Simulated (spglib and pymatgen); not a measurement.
BaGe$_{6}$: one structure

```cif
data_Ba4Ge24
_chemical_formula_sum 'Ba4 Ge24'
_space_group_name_H-M_alt 'Cmcm'
_space_group_IT_number 63
_space_group_name_Hall '-C 2c 2'
_cell_length_a 4.86649
_cell_length_b 10.92975
_cell_length_c 12.48050
_cell_angle_alpha 90.000
_cell_angle_beta 90.000
_cell_angle_gamma 90.000
loop_
_space_group_symop_operation_xyz
  'x, y, z'
  '-x, -y, -z'
  '-x, -y, z+1/2'
  'x, y, -z+1/2'
  'x, -y, -z'
  '-x, y, z'
  '-x, y, -z+1/2'
  'x, -y, z+1/2'
  'x+1/2, y+1/2, z'
  '-x+1/2, -y+1/2, -z'
  '-x+1/2, -y+1/2, z+1/2'
  'x+1/2, y+1/2, -z+1/2'
  'x+1/2, -y+1/2, -z'
  '-x+1/2, y+1/2, z'
  '-x+1/2, y+1/2, -z+1/2'
  'x+1/2, -y+1/2, z+1/2'
loop_
_atom_site_label
_atom_site_type_symbol
_atom_site_symmetry_multiplicity
_atom_site_Wyckoff_symbol
_atom_site_fract_x
_atom_site_fract_y
_atom_site_fract_z
_atom_site_occupancy
Ba1 Ba 4 c 0.00000 0.73054 0.25000 1
Ge1 Ge 8 f 0.00000 0.24879 0.03629 1
Ge2 Ge 8 f 0.00000 0.44541 0.14558 1
Ge3 Ge 8 f 0.00000 0.02406 0.10081 1
```

Which lines does a powder of this crystal give with Mo Kα radiation (λ = 0.71073 Å)?

Simulated powder pattern, Mo Kα, λ = 0.71073 Å (kinematic, ideal powder, no thermal factors, no anomalous dispersion; the 30 strongest lines at most, above 1 %, up to 2θ = 45°):

```csv
2θ (°),d (Å),I/Imax (%),hkl
11.26,3.621,21,(112)
13.44,3.038,99,(113)
14.38,2.840,62,(131)
14.95,2.732,47,(040)
15.07,2.710,100,(024)
15.30,2.669,8.3,(041)
16.80,2.433,67,(200)
17.12,2.388,8.3,(133)
21.60,1.896,8.2,(135)
21.74,1.884,16,(116)
22.55,1.817,31,(240)
22.64,1.810,67,(224)
22.80,1.798,49,(153)+(241)
24.23,1.693,12,(136)
24.42,1.680,9.0,(154)
24.80,1.655,22,(117)+(046)
27.02,1.521,21,(137)
27.46,1.497,14,(313)
27.66,1.487,7.3,(170)
27.86,1.476,8.3,(171)
27.95,1.472,14,(331)+(065)
33.22,1.243,14,(353)
33.97,1.217,12,(400)+(0 2 10)
34.40,1.202,8.4,(1 1 10)
34.67,1.193,6.5,(317)
36.27,1.142,11,(177)+(086)
36.34,1.140,8.1,(337)
36.54,1.134,6.7,(193)
37.35,1.110,14,(424)
37.61,1.102,9.3,(194)+(249)
```

Coordinates from mp-1103747 of the Materials Project (computed, not measured). Worked out with spglib and pymatgen to 0.01 Å.
